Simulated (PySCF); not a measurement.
Gas-phase reaction: Ge₃H₈ + 2 C₃H₅ (allyl) ⇌ 3 GeH₄ + 3 C₂H₂ (acetylene)

Method: PySCF energies plus ideal-gas RRHO corrections (1 bar). S°(298 K) at PBE0/def2-TZVP differs from the NASA 1993 table for C₃H₅ (allyl) (-17 J/mol/K); whether the harmonic model or the table's entry is off was not settled. † marks an energy on the PBE0/def2-TZVP geometry and frequencies; other levels use their own. 6-31G* has spherical d functions here. Open shells (unrestricted): C₃H₅ (allyl) (multiplicity 2); the rest are closed-shell singlets. B3LYP is the form with VWN-RPA correlation. Ge: all electrons, no relativistic terms. The harmonic model lacks anharmonicity and excited electronic states, which grow with temperature; levels with a mode under 35 cm⁻¹ are left out. Internal rotation in Ge₃H₈ is treated as a harmonic vibration of one conformer, which makes the entropy rough.

```csv
level,"ΔE electronic, kJ","ΔH°(298 K), kJ","ΔS°(298 K), J/K","ΔG°(1800 K), kJ"
B3LYP/6-31G*,527,470,353,-159
B3LYP/def2-TZVP†,453,401,351,-219
PBE0/def2-QZVP†,542,490,351,-131
PBE0/def2-SVP†,581,528,351,-92
ωB97M-V/def2-TZVP†,461,409,351,-212
ωB97X-V/def2-TZVP†,494,442,351,-178
```
ΔH° is lowest at B3LYP/def2-TZVP† and highest at PBE0/def2-SVP†. No reference value is set beside these.
